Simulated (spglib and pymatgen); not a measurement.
## Yb4MgPd: a form to analyse

```
Yb4MgPd
1.0
    0.00000     7.16013     7.16013
    7.16013     0.00000     7.16013
    7.16013     7.16013     0.00000
Yb Mg Pd
16 4 4
Direct
  0.30566   0.30566   0.69434
  0.69434   0.30566   0.30566
  0.69434   0.69434   0.30566
  0.30566   0.69434   0.69434
  0.69434   0.30566   0.69434
  0.30566   0.69434   0.30566
  0.44165   0.44165   0.05835
  0.05835   0.44165   0.44165
  0.05835   0.05835   0.44165
  0.44165   0.05835   0.05835
  0.05835   0.44165   0.05835
  0.44165   0.05835   0.44165
  0.90645   0.28065   0.90645
  0.90645   0.90645   0.28065
  0.90645   0.90645   0.90645
  0.28065   0.90645   0.90645
  0.67179   0.98463   0.67179
  0.67179   0.67179   0.98463
  0.67179   0.67179   0.67179
  0.98463   0.67179   0.67179
  0.11021   0.66937   0.11021
  0.11021   0.11021   0.66937
  0.11021   0.11021   0.11021
  0.66937   0.11021   0.11021
```

Task: Compute the reciprocal basis b1, b2, b3 (a_i·b_j = 2π δ_ij).

Result: rows in 1/Å:
```
-0.4388   0.4388   0.4388
 0.4388  -0.4388   0.4388
 0.4388   0.4388  -0.4388
```

Zone volume 0.3379 Å⁻³.

Task: Reduce the Γ-centred 4×4×4 Monkhorst–Pack mesh by symmetry and time reversal: how many points are left?

Result: 8 of 64.

Coordinates from mp-866208 of the Materials Project (computed, not measured). Worked out with spglib and pymatgen to 0.01 Å.
